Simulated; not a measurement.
A self-consistent single point of CsBr (P6_3/mmc, 8 atoms in the cell) with the unnamed code.

Computed with PBE (plane waves, PAW; the unnamed code).

```
CELL_PARAMETERS angstrom
      5.37152     0.00000     0.00000
     -2.68576     4.65188     0.00000
      0.00000     0.00000    23.19924
ATOMIC_POSITIONS crystal
  Cs 0.33333 0.66667 0.17100
  Cs 0.66667 0.33333 0.67100
  Cs 0.66667 0.33333 0.82900
  Cs 0.33333 0.66667 0.32900
  Br 0.33333 0.66667 0.60160
  Br 0.66667 0.33333 0.10160
  Br 0.66667 0.33333 0.39840
  Br 0.33333 0.66667 0.89840
```

Reference input (self-consistent single point, DFT, PBE, plane waves, default PAW files): kpoints.mp_grid.grid = 5 5 1; hamiltonian.xc = pbe; hamiltonian.pseudopotentials = {kind: paw} (the program's default PAW files); scf.occupations.method = cold; scf.occupations.width = 0.272 eV. This run's input differs from it in these lines:

Input for the unnamed code:
```diff
@@ -17,3 +17,3 @@
   mp_grid:
-    grid: [5, 5, 1]
+    grid: [3, 3, 1]
 hamiltonian:
```

Output (repeated stretches shortened):

```
SCF iter   1: F=—  HF=-33826.498909 eV  |F-HF|=—  |Δ(HF+E_count)|=         —  Δρ=1.04e-3  dr2=2.22e-2  ethr=1.77e-3  ⟨swp⟩=12.3  Hψ=726  notcnv=0
all-band conjugate gradients solve this SCF's bands
preconditioner: auto → Resta (q_TF=auto, 1.890 Å⁻¹)
SCF iter   2: F=—  HF=-33826.494965 eV  |F-HF|=—  |Δ(HF+E_count)|=   3.94e-3  S|Δr|=  2.47e-10  Δρ=4.40e-4  dr2=3.41e-3  ethr=3.47e-5  ⟨swp⟩=3.0  Hψ=288  notcnv=0  defer=1
SCF iter   3: F=—  HF=-33826.495998 eV  |F-HF|=—  |Δ(HF+E_count)|=   1.03e-3  S|Δr|=  9.09e-11  Δρ=1.49e-4  dr2=3.95e-4  ethr=5.33e-6  ⟨swp⟩=2.7  Hψ=170  notcnv=0  defer=1
SCF iter   4: F=—  HF=-33826.496381 eV  |F-HF|=—  |Δ(HF+E_count)|=   3.83e-4  S|Δr|=  2.79e-12  Δρ=5.43e-5  dr2=3.75e-5  ethr=6.18e-7  ⟨swp⟩=2.0  Hψ=183  notcnv=0  defer=1
SCF iter   5: F=—  HF=-33826.496515 eV  |F-HF|=—  |Δ(HF+E_count)|=   1.34e-4  S|Δr|=  3.46e-11  Δρ=1.50e-5  dr2=2.30e-6  ethr=5.86e-8  ⟨swp⟩=2.0  Hψ=196  notcnv=0  defer=1
SCF iter   6: F=-33826.496520 eV  HF=-33826.496520 eV  |F-HF|=7.40e-8  |Δ(HF+E_count)|=   4.95e-6  S|Δr|=  9.60e-12  Δρ=2.57e-6  dr2=5.12e-8  ethr=1.56e-10  ⟨swp⟩=15.7  Hψ=879  notcnv=0
SCF 1 converged in 6 iterations: F = -33826.496520 eV  dr2 = 5.12e-8
Stability not checked (fill_not_monotonic)
Free energy (F): -33826.496520 eV
F+E_penalty+E_count: -33826.496520 eV  (lagrangian_ev)
Internal energy: -33826.496520 eV  (E = F + TS)
E sigma→0 (E₀):  -33826.496520 eV
Fermi energy:    0.771813 eV
--- Forces (eV/Å), atoms counted from 1 ---
  atom   1  Cs     0.00000000    -0.00000000    -1.07010049
  atom   2  Cs     0.00000000     0.00000000    -1.07010049
  atom   3  Cs    -0.00000000     0.00000000     1.07010049
  atom   4  Cs    -0.00000000    -0.00000000     1.07010049
   [... lines left out ...]
  atom   8  Br     0.00000000    -0.00000000    -0.70788742
--- Stress (GPa, compression-positive) ---
        0.003313       0.000000      -0.000000
        0.000000       0.003313       0.000000
       -0.000000       0.000000      -0.611979
  P = ⅓ Tr σ = -0.2018 GPa (-2.018 kbar)
  The stress holds the Pulay correction. Without it, at fixed plane waves, as pw.x and ABINIT print it: P = -0.2041 GPa
```

The run converged in 6 iterations. Against the reference run the free energy hardly moves (within 1 meV/atom), the pressure moves little (-0.21 to -0.20 GPa), the largest force hardly changes (1.069 to 1.070 eV/Å) and the gap on the mesh goes from 2.611 to 2.632 eV.

The starting cell was generated: these elements placed on a structure prototype, without a prior relaxation; it need not be a known phase or ordering of this composition. Its lattice was rescaled by a random factor within 2.5 % of one. Forces in this geometry exceed 1 eV/Å. The unnamed code's pressure includes its estimate of the finite-basis (Pulay) stress.
